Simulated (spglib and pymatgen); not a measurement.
# Sc₃Al in P6₃/mmc

Space group P6₃/mmc (No. 194); a = 6.312 Å, b = 6.312 Å, c = 5.080 Å, α = 90.00°, β = 90.00°, γ = 120.00°

```tsv
atom	site	symmetry	x	y	z
Sc	6h	mm2	0.1712	0.3424	0.2500
Al	2d	-6m2	0.6667	0.3333	0.2500
```

### Question
Describe the stacking of atomic layers parallel to (100) and the surface mesh of an ideal cut.

### Answer
Surface mesh 5.080 Å × 6.312 Å, angle 90.0°, area 32.06 Å². The stacking repeats (up to a lateral shift) every 5.466 Å. Layers (atoms within 0.1 Å grouped), per mesh:

```csv
layer,height (Å),atoms,gap to next (Å)
1,0.00,Sc2,0.91
2,0.91,Al Sc,1.77
3,2.68,Sc Al,0.91
4,3.59,Sc2,1.87
```

The structure is the DFT-relaxed one (GGA, GGA+U or r2SCAN) of Materials Project entry mp-862259. By spglib and pymatgen, symprec 0.01 Å.
